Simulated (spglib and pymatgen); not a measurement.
## Cs in P4₂/mbc

```cif
data_Cs8
_chemical_formula_sum 'Cs8'
_space_group_name_H-M_alt 'P42/mbc'
_space_group_IT_number 135
_space_group_name_Hall '-P 4c 2ab'
_cell_length_a 10.45729
_cell_length_b 10.45729
_cell_length_c 9.05580
_cell_angle_alpha 90.000
_cell_angle_beta 90.000
_cell_angle_gamma 90.000
loop_
_atom_site_label
_atom_site_type_symbol
_atom_site_symmetry_multiplicity
_atom_site_Wyckoff_symbol
_atom_site_fract_x
_atom_site_fract_y
_atom_site_fract_z
_atom_site_occupancy
Cs1 Cs 8 h 0.05986 0.24628 0.00000 1
```

### Question
Describe the stacking of atomic layers parallel to (101) and the surface mesh of an ideal cut.

### Answer
Surface mesh 10.457 Å × 13.833 Å, angle 90.0°, area 144.66 Å². The stacking repeats (up to a lateral shift) every 6.846 Å. Layers (atoms within 0.1 Å grouped), per mesh:

| layer | height (Å) | atoms | gap to next (Å) |
|---|---|---|---|
| 1 | 0.00 | Cs | 0.82 |
| 2 | 0.82 | Cs | 1.30 |
| 3 | 2.12 | Cs2 | 1.30 |
| 4 | 3.42 | Cs | 0.82 |
| 5 | 4.24 | Cs | 1.30 |
| 6 | 5.54 | Cs2 | 1.30 |

Coordinates from mp-672241 of the Materials Project (computed, not measured). By spglib and pymatgen, symprec 0.01 Å.
